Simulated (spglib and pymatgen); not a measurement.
```yaml
crystal:
  lattice:
    - [1.43122, -5.97758, 0.00000]
    - [1.43122, 5.97758, 0.00000]
    - [0.00000, 0.00000, 3.70067]
  atoms:
    - { symbol: Al, position: [0.31903, 0.68097, 0.74878] }
    - { symbol: Al, position: [0.68097, 0.31903, 0.24878] }
    - { symbol: H, position: [0.98046, 0.01954, 0.56154] }
    - { symbol: H, position: [0.01954, 0.98046, 0.06154] }
    - { symbol: O, position: [0.70906, 0.29094, 0.74814] }
    - { symbol: O, position: [0.29094, 0.70906, 0.24814] }
    - { symbol: O, position: [0.92189, 0.07811, 0.75282] }
    - { symbol: O, position: [0.07811, 0.92189, 0.25282] }
```

**Question.** Give the reciprocal lattice vectors (with 2π) and the volume of the Brillouin zone.

**Answer.** rows in 1/Å:
```
 2.1950  -0.5256   0.0000
 2.1950   0.5256   0.0000
 0.0000   0.0000   1.6979
```

Zone volume 3.917 Å⁻³.

**Question.** How many irreducible k-points remain of a Γ-centred 8×8×6 mesh, with time reversal?

**Answer.** 84 of 384.

The structure is the DFT-relaxed one (GGA, GGA+U or r2SCAN) of Materials Project entry mp-625054. Worked out with spglib and pymatgen to 0.01 Å.
